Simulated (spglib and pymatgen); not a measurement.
Space group P4₂/mnm (No. 136); a = 6.273 Å, b = 6.273 Å, c = 8.977 Å, α = 90.00°, β = 90.00°, γ = 90.00°

```tsv
atom	site	symmetry	x	y	z
Cs	4d	-4..	0.0000	0.5000	0.2500
H	4f	m.2m	0.1875	0.1875	0.0000
H	4e	2.mm	0.0000	0.0000	0.1854
Pd	2a	m.mm	0.0000	0.0000	0.0000
```

Problem. Decompose the zone-centre vibrations into irreducible representations and say which are IR or Raman active.

Solution. Point group 4/mmm, 14 atoms in the primitive cell, 42 modes. Γ = 2A1g + A2g + 2B1g + 3B2g + 5Eg + A1u + 4A2u + 3B1u + 8Eu. Acoustic: A2u + Eu. IR active: 3A2u + 7Eu. Raman active: 2A1g + 2B1g + 3B2g + 5Eg. Silent: A2g + A1u + 3B1u. (Labels as in phonopy's character tables, standard setting.)

Problem. State what symmetry allows for the dielectric, piezoelectric and elastic tensors.

Solution. 
| Property | Result |
|---|---|
| Point group | 4/mmm |
| Centre of inversion | yes |
| Chiral (Sohncke) group | no |
| Spontaneous polarisation | forbidden |
| Dielectric tensor | 2 independent; non-zero ε11, ε22, ε33 |
| Piezoelectric tensor | all zero |
| Elastic tensor | 6 independent; non-zero C11, C12, C13, C22, C23, C33, C44, C55, C66 |

(Cartesian frame: a along x, b in the xy plane; Voigt indices.)

The structure is the DFT-relaxed one (GGA, GGA+U or r2SCAN) of Materials Project entry mp-1183735. By spglib and pymatgen, symprec 0.01 Å.
